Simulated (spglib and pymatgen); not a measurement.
Space group Pnma (No. 62); a = 7.044 Å, b = 10.042 Å, c = 7.061 Å, α = 90.00°, β = 90.00°, γ = 90.00°

```json
[
 {"atom": "Mn", "site": "4b", "symmetry": "-1", "x": "0.0000", "y": "0.0000", "z": "0.5000"},
 {"atom": "Tl", "site": "4c", "symmetry": ".m.", "x": "0.4848", "y": "0.2500", "z": "0.4997"},
 {"atom": "Cl", "site": "8d", "symmetry": "1", "x": "0.2196", "y": "0.0189", "z": "0.2195"},
 {"atom": "Cl", "site": "4c", "symmetry": ".m.", "x": "0.0023", "y": "0.2500", "z": "0.5383"}
]
```

In the conventional cell, repeated periodically, the Tl atom at (0.4848, 0.2500, 0.4997) of the first cell is removed; no atom relaxes.

Q: Give the symmetry of the changed crystal and its independent sites.

A: Monoclinic, point group m (order 2, from 8), Pearson symbol mP19. Sites in one of the equivalent settings:

Space group Pm (No. 6); a = 7.0443 Å, b = 10.0423 Å, c = 7.0612 Å, α = 90.00°, β = 90.00°, γ = 90.00°

```json
[
 {"atom": "Mn", "site": "2c", "symmetry": "1", "x": "0.0000", "y": "0.2500", "z": "0.5000"},
 {"atom": "Mn", "site": "2c", "symmetry": "1", "x": "0.5000", "y": "0.2500", "z": "0.0000"},
 {"atom": "Tl", "site": "1b", "symmetry": "m", "x": "0.0152", "y": "0.5000", "z": "0.9997"},
 {"atom": "Tl", "site": "1a", "symmetry": "m", "x": "0.9848", "y": "0.0000", "z": "0.0003"},
 {"atom": "Tl", "site": "1b", "symmetry": "m", "x": "0.5152", "y": "0.5000", "z": "0.5003"},
 {"atom": "Cl", "site": "2c", "symmetry": "1", "x": "0.7196", "y": "0.2311", "z": "0.2805"},
 {"atom": "Cl", "site": "2c", "symmetry": "1", "x": "0.2804", "y": "0.2689", "z": "0.7195"},
 {"atom": "Cl", "site": "2c", "symmetry": "1", "x": "0.7804", "y": "0.2689", "z": "0.7805"},
 {"atom": "Cl", "site": "2c", "symmetry": "1", "x": "0.2196", "y": "0.2311", "z": "0.2195"},
 {"atom": "Cl", "site": "1a", "symmetry": "m", "x": "0.5023", "y": "0.0000", "z": "0.9617"},
 {"atom": "Cl", "site": "1b", "symmetry": "m", "x": "0.4977", "y": "0.5000", "z": "0.0383"},
 {"atom": "Cl", "site": "1b", "symmetry": "m", "x": "0.9977", "y": "0.5000", "z": "0.4617"},
 {"atom": "Cl", "site": "1a", "symmetry": "m", "x": "0.0023", "y": "0.0000", "z": "0.5383"}
]
```

The structure is the DFT-relaxed one (GGA, GGA+U or r2SCAN) of Materials Project entry mp-30528. By spglib and pymatgen, symprec 0.01 Å.
